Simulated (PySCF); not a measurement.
C5H2O5. Atoms are numbered in the order given.

```xyz
12

O      2.4691    -0.3319     0.0000
C      1.2868    -0.0840     0.0000
C      0.2206    -1.0973     0.0000
O      0.4941    -2.4044     0.0000
C     -1.0262    -0.5416     0.0000
O     -2.2031    -1.1564     0.0000
C     -0.9382     0.9458     0.0000
O     -1.8426     1.7348     0.0000
C      0.5724     1.2751     0.0000
O      1.0717     2.3611     0.0000
H      1.4621    -2.4982     0.0000
H     -2.0679    -2.1152     0.0000
```
Charge 0, spin multiplicity 1.

The structure is a stationary point at ωB97X-D3(BJ)/def2-SVP. Other conformers were not sampled.

Calculation: TDA-PBE/def2-SVPD in PySCF.

Vertical excitations. Isolated molecule, no solvent. State labels are in the subgroup Cs.

Question: Estimate the UV-visible absorptions. (Estimate from the structure and the level; the computed values follow.)

Answer: 
```csv
state,symmetry,energy (eV),λ (nm),f,main pairs
S1,A",1.81,686,0.000,HOMO→LUMO 99 %
S2,A",2.05,604,0.000,HOMO→LUMO+1 99 %
S3,A",3.36,369,0.000,HOMO−2→LUMO 99 %
S4,A",3.65,340,0.000,HOMO−2→LUMO+1 99 %
S5,A',4.02,309,0.146,HOMO−1→LUMO 81 %
S6,A",4.07,305,0.000,HOMO−3→LUMO 99 %
T1,A",1.43,865,0,HOMO→LUMO 99 %
T2,A",1.74,713,0,HOMO→LUMO+1 99 %
```
Triplets are in the Tamm–Dancoff approximation.
